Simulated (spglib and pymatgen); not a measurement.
**ReOs3 structure problem**

Consider the following.

```cif
data_Os6Re2
_chemical_formula_sum 'Re2 Os6'
_space_group_name_H-M_alt 'P 1'
_space_group_IT_number 1
_cell_length_a 5.50999
_cell_length_b 5.50999
_cell_length_c 4.34134
_cell_angle_alpha 90.000
_cell_angle_beta 90.000
_cell_angle_gamma 120.000
loop_
_space_group_symop_operation_xyz
  'x, y, z'
loop_
_atom_site_label
_atom_site_type_symbol
_atom_site_fract_x
_atom_site_fract_y
_atom_site_fract_z
_atom_site_occupancy
Re1 Re 0.33333 0.66667 0.75000 1
Re2 Re 0.66667 0.33333 0.25000 1
Os1 Os 0.16721 0.33442 0.25000 1
Os2 Os 0.83279 0.66558 0.75000 1
Os3 Os 0.83279 0.16721 0.75000 1
Os4 Os 0.16721 0.83279 0.25000 1
Os5 Os 0.66558 0.83279 0.25000 1
Os6 Os 0.33442 0.16721 0.75000 1
```

### Question
Reduce this cell to its standard setting and name the space group.

### Answer
Hexagonal, point group 6/mmm, Pearson symbol hP8; the primitive cell holds 8 atoms. Sites, in one of the equivalent choices of origin:

Space group P6₃/mmc (No. 194); a = 5.5100 Å, b = 5.5100 Å, c = 4.3413 Å, α = 90.00°, β = 90.00°, γ = 120.00°

```json
[
 {"atom": "Re", "site": "2d", "symmetry": "-6m2", "x": "0.6667", "y": "0.3333", "z": "0.2500"},
 {"atom": "Os", "site": "6h", "symmetry": "mm2", "x": "0.1672", "y": "0.3344", "z": "0.2500"}
]
```

The structure is the DFT-relaxed one (GGA, GGA+U or r2SCAN) of Materials Project entry mp-867141. (spglib and pymatgen; tolerance 0.01 Å.)
